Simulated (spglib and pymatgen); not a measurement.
**Pr4CdPd structure problem**

```cif
data_Cd16Pd16Pr64
_chemical_formula_sum 'Pr64 Cd16 Pd16'
_space_group_name_H-M_alt 'F-43m'
_space_group_IT_number 216
_space_group_name_Hall 'F -4 2 3'
_cell_length_a 14.24451
_cell_length_b 14.24451
_cell_length_c 14.24451
_cell_angle_alpha 90.000
_cell_angle_beta 90.000
_cell_angle_gamma 90.000
loop_
_atom_site_label
_atom_site_type_symbol
_atom_site_symmetry_multiplicity
_atom_site_Wyckoff_symbol
_atom_site_fract_x
_atom_site_fract_y
_atom_site_fract_z
_atom_site_occupancy
Pr1 Pr 16 e 0.14869 0.14869 0.14869 1
Pr2 Pr 24 f 0.00000 0.00000 0.30678 1
Pr3 Pr 24 g 0.25000 0.25000 0.56430 1
Cd1 Cd 16 e 0.92051 0.92051 0.92051 1
Pd1 Pd 16 e 0.35633 0.35633 0.35633 1
```

Q: Compute the powder pattern for Co Kα radiation (λ = 1.79026 Å).

A: Simulated powder pattern, Co Kα, λ = 1.79026 Å (kinematic, ideal powder, no thermal factors, no anomalous dispersion; the 30 strongest lines at most, above 1 %, up to 2θ = 90°):

```tsv
2θ (°)	d (Å)	I/Imax (%)	hkl
12.50	8.224	3.1	(111)
24.06	4.295	1.3	(311)
25.15	4.112	1.5	(222)
31.79	3.268	20	(331)
32.64	3.185	1.5	(420)
35.86	2.908	46	(422)
38.12	2.741	100	(511)+(333)
41.65	2.518	32	(440)
43.65	2.408	7.7	(531)
44.30	2.374	1.9	(442)+(600)
48.67	2.172	1.8	(533)
51.62	2.056	2.8	(444)
53.33	1.995	5.5	(711)+(551)
53.89	1.975	2.8	(640)
56.10	1.904	1.7	(642)
57.72	1.854	7.7	(731)+(553)
60.36	1.781	1.5	(800)
61.91	1.740	8.1	(733)
62.42	1.727	3.3	(644)+(820)
64.45	1.679	42	(660)+(822)
65.94	1.645	13	(555)+(751)
69.85	1.564	3.5	(911)+(753)
73.66	1.493	1.3	(931)
76.01	1.454	1.0	(844)
77.40	1.432	15	(933)+(755)
77.86	1.424	2.4	(860)+(10 0 0)
79.71	1.397	6.8	(10 2 0)+(862)
81.09	1.377	9.3	(951)+(773)
85.19	1.323	4.9	(10 4 0)+(864)
87.00	1.300	1.5	(10 4 2)
```

The structure is the DFT-relaxed one (GGA, GGA+U or r2SCAN) of Materials Project entry mp-1209682. (spglib and pymatgen; tolerance 0.01 Å.)
